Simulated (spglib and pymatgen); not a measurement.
# Ho5Sb3: one structure

The cell below is in an arbitrary setting: basis, origin, orientation and order of atoms are not standard.

```xyz
16
Lattice="-8.9050 2.8771 -5.5656 -7.2920 7.9288 1.5856 4.2866 -4.1942 -9.0877" Properties=species:S:1:pos:R:3 pbc="T T T"
Ho    -6.3547     1.5981   -11.8137
Ho    -4.3323     4.6987     0.7930
Ho    -2.5961     1.3267    -5.5556
Ho    -0.6797     0.6926     0.0019
Ho    -7.0343     2.7475    -8.3029
Ho    -9.2309     5.7820    -8.5786
Ho    -7.6915     6.2210    -3.6942
Ho    -3.2757     2.4761    -2.0447
Ho    -5.8907     3.0737    -4.6743
Ho    -3.7397     1.0005    -9.1842
Sb   -10.0924     6.7733    -5.6917
Sb    -6.8300     5.2297    -6.5812
Sb   -11.6198     7.0875   -10.2061
Sb    -8.1301     4.1092   -11.0382
Sb    -5.3026     4.9156    -2.0669
Sb    -8.7923     7.8938    -1.2347
```

**Question.** What is the symmetry of this crystal? Give space group, standard cell and sites.

**Answer.** Hexagonal, point group 6/mmm, Pearson symbol hP16; the primitive cell holds 16 atoms. Sites, in one of the equivalent choices of origin:

Space group P6₃/mcm (No. 193); a = b = 8.903 Å, c = 6.268 Å, α = β = 90.00°, γ = 120.00°

| atom | site | symmetry | x | y | z |
|---|---|---|---|---|---|
| Ho | 4d | 3.2 | 0.3333 | 0.6667 | 0.0000 |
| Ho | 6g | m2m | 0.2476 | 0.2476 | 0.7500 |
| Sb | 6g | m2m | 0.3878 | 0.3878 | 0.2500 |

The structure is the DFT-relaxed one (GGA, GGA+U or r2SCAN) of Materials Project entry mp-2681. Worked out with spglib and pymatgen to 0.01 Å.
